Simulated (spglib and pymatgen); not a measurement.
Ba$_{2}$NdMoO$_{6}$ structure problem

Given:

```
CELL_PARAMETERS angstrom
      0.00000     4.33064     4.33064
      4.33064     0.00000     4.33064
      4.33064     4.33064     0.00000
ATOMIC_POSITIONS crystal
  Ba 0.75000 0.75000 0.75000
  Ba 0.25000 0.25000 0.25000
  Nd 0.50000 0.50000 0.50000
  Mo 0.00000 0.00000 0.00000
  O  0.23104 0.76896 0.23104
  O  0.76896 0.23104 0.76896
  O  0.23104 0.76896 0.76896
  O  0.76896 0.23104 0.23104
  O  0.23104 0.23104 0.76896
  O  0.76896 0.76896 0.23104
```

Problem. Reduce this cell to its standard setting and name the space group.

Solution. Cubic, point group m-3m, Pearson symbol cF40; the primitive cell holds 10 atoms. Sites, in one of the equivalent choices of origin:

Space group Fm-3m (No. 225); a = 8.661 Å, b = 8.661 Å, c = 8.661 Å, α = 90.00°, β = 90.00°, γ = 90.00°

```csv
atom,site,symmetry,x,y,z
Ba,8c,-43m,0.2500,0.2500,0.2500
Nd,4b,m-3m,0.5000,0.5000,0.5000
Mo,4a,m-3m,0.0000,0.0000,0.0000
O,24e,4m.m,0.0000,0.0000,0.2310
```

Coordinates from mp-18904 of the Materials Project (computed, not measured). Analysis: spglib and pymatgen, 0.01 Å.
